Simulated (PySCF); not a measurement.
Exercise with solution: oscillator strength and radiative lifetime

Cl2GeH, SMILES [GeH]([Cl])[Cl] (connectivity only; charge and spin as stated), charge +1, multiplicity 1.

Geometry: ωB97X-D3(BJ)/def2-TZVP. The spin state was assumed, not searched. The isomer is the one that the SMILES or the coordinates give; other isomers of the formula were not compared.

TDA-ωB97X/def2-SVPD in PySCF puts the first singlet state with f over 0.02 at 6.17 eV (vertical), with the transition dipole (0.000, -0.612, 0.000) in atomic units.

Problem. Find the oscillator strength, the wavelength and the radiative lifetime that this transition would have in vacuum if emission retraced absorption.

Solution. 
|μ|² = 0.3745 au, so |μ| = 1.56 D. ΔE = 6.17/27.211 = 0.2267 hartree. f = (2/3) ΔE |μ|² = 0.057 (the program prints 0.057).
λ = 1239.84/6.17 = 201 nm; ν = 49764 cm⁻¹.
Einstein's coefficient A = 0.6670 ν² f s⁻¹ (ν in cm⁻¹) = 9.4e7 s⁻¹, so τ = 1/A = 11 ns. This state is S3; the lower singlets have f = 0.000, 0.001. The figure is the radiative limit of this one transition; relaxation, internal conversion, crossing to triplets and a medium change what is measured.
